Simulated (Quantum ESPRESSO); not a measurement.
## Sensitivity of a calculation on Ga2O3 (C2/m, 10 atoms in the cell) to its settings

```xyz
10
Lattice="6.1402 -1.5238 0.0000 6.1402 1.5238 0.0000 -1.3841 0.0000 5.6504" Properties=species:S:1:pos:R:3 pbc="T T T"
Ga     3.2411     0.0000     3.8720
Ga     7.6552     0.0000     1.7783
Ga    10.8854     0.0000     1.1595
Ga     0.0109     0.0000     4.4908
O      5.1547     0.0000     4.2001
O      5.7416     0.0000     1.4502
O      9.5469     0.0000     2.4679
O      1.3495     0.0000     3.1824
O      1.8691     0.0000     0.6167
O      9.0273     0.0000     5.0336
```

Base run A: PBEsol, PseudoDojo standard norm-conserving (PBESOL) pseudopotentials (Quantum ESPRESSO), self-consistent single point.

Its settings: ecutwfc = 85 Ry; occupations = smearing; smearing = gaussian; degauss = 0.000734986 Ry; potentials = {Ga: Ga.upf, O: O.upf}; K_POINTS = automatic 5 5 3 0 0 0; conv_thr = 1e-10 Ry; mixing_beta = 0.4.

The starting cell comes from a database of computed structures (which also holds hypothetical and non-ambient phases and stackings), without a prior relaxation at this level.

ΔF is the free energy per atom less that of run A. 

Runs:
- B: ecutwfc: 85 Ry → 42 Ry
- C: smearing: gaussian → methfessel-paxton; degauss: 0.000734986 Ry → 0.02205 Ry
- D: lattice scaled by 1.03
- E: K_POINTS: automatic 5 5 3 0 0 0 → automatic 4 4 2 0 0 0
- F: diagonalization: default → rmm-paro
- G: conv_thr: 1e-10 Ry → default

```json
[
 {"run": "A", "ΔF (meV/atom)": "0.00", "pressure (GPa)": "-0.39", "largest force (eV/Å)": "0.063", "gap on the mesh (eV)": "2.261", "k-points": "24"},
 {"run": "B", "ΔF (meV/atom)": "11226.6", "pressure (GPa)": "-728.82", "largest force (eV/Å)": "0.669", "gap on the mesh (eV)": "1.887", "k-points": "24"},
 {"run": "C", "ΔF (meV/atom)": "0.00", "pressure (GPa)": "-0.39", "largest force (eV/Å)": "0.063", "gap on the mesh (eV)": "2.261", "k-points": "24"},
 {"run": "D", "ΔF (meV/atom)": "49.7", "pressure (GPa)": "-14.71", "largest force (eV/Å)": "0.406", "gap on the mesh (eV)": "1.485", "k-points": "24"},
 {"run": "E", "ΔF (meV/atom)": "4.1", "pressure (GPa)": "-0.40", "largest force (eV/Å)": "0.064", "gap on the mesh (eV)": "2.240", "k-points": "14"},
 {"run": "F", "ΔF (meV/atom)": "0.00", "pressure (GPa)": "-0.39", "largest force (eV/Å)": "0.063", "gap on the mesh (eV)": "2.261", "k-points": "24"},
 {"run": "G", "ΔF (meV/atom)": "0.00", "pressure (GPa)": "-0.37", "largest force (eV/Å)": "0.064", "gap on the mesh (eV)": "2.261", "k-points": "24"}
]
```

Run E against A: The free energy rises by 4.1 meV/atom, the pressure moves little (-0.39 to -0.40 GPa), the largest force hardly changes (0.063 to 0.064 eV/Å) and the gap on the mesh goes from 2.261 to 2.240 eV.

Run B against A: The free energy goes up by 11.2 eV/atom, the pressure goes from -0.39 to -728.8 GPa, the largest force goes from 0.063 to 0.669 eV/Å and the gap on the mesh goes from 2.261 to 1.887 eV.
